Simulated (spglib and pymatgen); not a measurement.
# NiWO₄: a form to analyse

```cif
data_Ni2O8W2
_chemical_formula_sum 'Ni2 W2 O8'
_space_group_name_H-M_alt 'P2/c'
_space_group_IT_number 13
_space_group_name_Hall '-P 2yc'
_cell_length_a 4.58188
_cell_length_b 5.66065
_cell_length_c 4.91904
_cell_angle_alpha 90.000
_cell_angle_beta 90.052
_cell_angle_gamma 90.000
loop_
_space_group_symop_operation_xyz
  'x, y, z'
  '-x, -y, -z'
  '-x, y, -z+1/2'
  'x, -y, z+1/2'
loop_
_atom_site_label
_atom_site_type_symbol
_atom_site_symmetry_multiplicity
_atom_site_Wyckoff_symbol
_atom_site_fract_x
_atom_site_fract_y
_atom_site_fract_z
_atom_site_occupancy
Ni1 Ni 2 f 0.50000 0.65576 0.25000 1
W1 W 2 e 0.00000 0.17887 0.25000 1
O1 O 4 g 0.26020 0.37846 0.09478 1
O2 O 4 g 0.22167 0.10930 0.57025 1
```

Q: With the formal charges Ni +2, W +6, O -2, give the electrostatic site potentials and the Ewald energy per formula unit.

A: Ewald energy -312.82 eV per NiWO4 (-30182 kJ/mol). Potentials: Ni (2f) -29.66 V, W (2e) -59.40 V, O (4g at 0.260, 0.378, 0.095) 24.43 V, O (4g at 0.222, 0.109, 0.570) 28.04 V (zero of potential: the cell average). This is the point-charge term alone, without repulsion, polarisation or covalency.

Structure: Materials Project mp-21179, relaxed with DFT. By spglib and pymatgen, symprec 0.01 Å.
